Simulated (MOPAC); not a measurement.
A run for MOPAC: AM1 on SiF, 2S+1 = 2, a spin state set in the input, which need not be the lowest, a point of a bond scan (R = 1.576 Å).

```
AM1 1SCF PRECISE CHARGE=0 UHF MS=0.5 THREADS=1
FSi

F      0.00000000 1     0.00000000 1     0.00000000 1
Si     0.00000000 1     0.00000000 1     1.57557500 1
```

Program output:

```
*******************************************************************************
 **                                                                           **
 **                              MOPAC v23.2.5                                **
 **                                                                           **
 *******************************************************************************
 ** MOPAC's Digital Object Identifier: https://doi.org/10.5281/zenodo.6511958 **
 **                                                                           **
 ** Please cite the open-source release paper for use of this MOPAC version:  **
 ** J. E. Moussa and J. J. P. Stewart (2026)                                  **
 ** MOPAC: An open-source semiempirical molecular orbital program             **
 ** J. Open Source Softw., 11(119), 8025, https://doi.org/10.21105/joss.08025 **
 *******************************************************************************

                              AM1 CALCULATION RESULTS

 *******************************************************************************
 *  AM1        - The AM1 Hamiltonian to be used
 *  UHF        - UNRESTRICTED HARTREE-FOCK CALCULATION
 *
 *
 *
 *                 CHARGE ON SYSTEM = 0
 *
 *
 *
 *  MS=        - IN MECI, MAGNETIC COMPONENT OF SPIN =  0.5
 *  PRECISE    - TIGHTER CRITERIA TO BE USED
 *  1SCF       - DO 1 SCF AND THEN STOP
 *  THREADS=1  - MULTI-THREADING NOT USED
 *  T=         - A TIME OF 172800.0 SECONDS REQUESTED
 *  DUMP=N     - RESTART FILE WRITTEN EVERY 7200.0 SECONDS REQUESTED
 *******************************************************************************
AM1 1SCF PRECISE CHARGE=0 UHF MS=0.5 THREADS=1
 FSi

   ATOM   CHEMICAL          X               Y               Z
  NUMBER   SYMBOL      (ANGSTROMS)     (ANGSTROMS)     (ANGSTROMS)

     1       F          0.00000000  *   0.00000000  *   0.00000000  *
     2      Si          0.00000000  *   0.00000000  *   1.57557500  *



          CARTESIAN COORDINATES

    NO.       ATOM           X           Y           Z

     1         F          0.0000      0.0000      0.0000
     2        Si          0.0000      0.0000      1.5756

  F: (AM1): M.J.S. DEWAR AND E. G. ZOEBISCH, THEOCHEM, 180, 1 (1988).
 Si: (AM1): M.J.S.DEWAR, C. JIE, ORGANOMETALLICS, 6, 1486-1490 (1987).

           Empirical Formula: F Si  =     2 atoms



      MOLECULAR POINT GROUP   :   C*v


          UHF CALCULATION, NO. OF ALPHA ELECTRONS =    6
                           NO. OF BETA  ELECTRONS =    5

 -------------------------------------------------------------------------------
 AM1 1SCF PRECISE CHARGE=0 UHF MS=0.5 THREADS=1
 FSi



     1SCF WAS SPECIFIED, SO BFGS WAS NOT USED
     SCF FIELD WAS ACHIEVED


                              AM1 CALCULATION
                                                       MOPAC v23.2.5 Linux




          FINAL HEAT OF FORMATION =        -25.99828 KCAL/MOL =    -108.77682 KJ/MOL


          COSMO AREA              =         81.31 SQUARE ANGSTROMS
          COSMO VOLUME            =         67.78 CUBIC ANGSTROMS

          IONIZATION POTENTIAL    =          7.170966 EV
          ALPHA SOMO LUMO (EV)    =         -7.171 -0.892
          BETA  SOMO LUMO (EV)    =         -7.861 -0.508
          NO. OF ALPHA ELECTRONS  =          6
          NO. OF BETA  ELECTRONS  =          5
          MOLECULAR WEIGHT        =         47.0839         POINT GROUP:  C*v

          MOLECULAR DIMENSIONS (Angstroms)

            Atom       Atom       Distance
           Si     2    F     1     1.57558
           Si     2    F     1     0.00000
            F     1   Si     2     0.00000


          SCF CALCULATIONS        =          1





   ATOM   CHEMICAL          X               Y               Z
  NUMBER   SYMBOL      (ANGSTROMS)     (ANGSTROMS)     (ANGSTROMS)

     1       F          0.00000000  *   0.00000000  *   0.00000000  *
     2      Si          0.00000000  *   0.00000000  *   1.57557500  *

                             CARTESIAN COORDINATES

   1    F        0.000000000     0.000000000     0.000000000
   2   Si        0.000000000     0.000000000     1.575575000


           Empirical Formula: F Si  =     2 atoms



      MOLECULAR POINT GROUP   :   C*v


          ALPHA EIGENVALUES
 -48.81952 -16.89633 -15.89975 -15.36765  -8.78818  -7.17097  -0.89221   2.61787


           BETA EIGENVALUES
 -48.53567 -16.66809 -15.34650 -15.17764  -7.86145  -0.50804   0.14820   3.30704


              NET ATOMIC CHARGES AND DIPOLE CONTRIBUTIONS

  ATOM NO.   TYPE          CHARGE      No. of ELECS.   s-Pop       p-Pop
    1          F          -0.395742        7.3957     1.86612     5.52962
    2         Si           0.395742        3.6043     1.69621     1.90805
 DIPOLE           X         Y         Z       TOTAL
 POINT-CHG.     0.000     0.000     2.995     2.995
 HYBRID         0.000    -0.000    -3.374     3.374
 SUM            0.000    -0.000    -0.379     0.379


          ATOMIC ORBITAL ELECTRON POPULATIONS

     Atom    s        px        py        pz
    1  F   1.86612   1.92774   1.82843   1.77346
    2 Si   1.69621   1.07226   0.17157   0.66422


                    (SZ)    =    0.500000
                    (S**2)  =    0.756886


          ATOMIC ORBITAL SPIN POPULATIONS

    Atom   Total    s     px     py     pz
         Atomic
    1  F  0.0661  0.000  0.072 -0.008  0.001
    2 Si  0.9339  0.057  0.928  0.008 -0.059

 **********************
 *                    *
 * JOB ENDED NORMALLY *
 *                    *
 **********************




 == MOPAC DONE ==
```

The run finished.

Cost: very roughly 0.020 core-seconds.
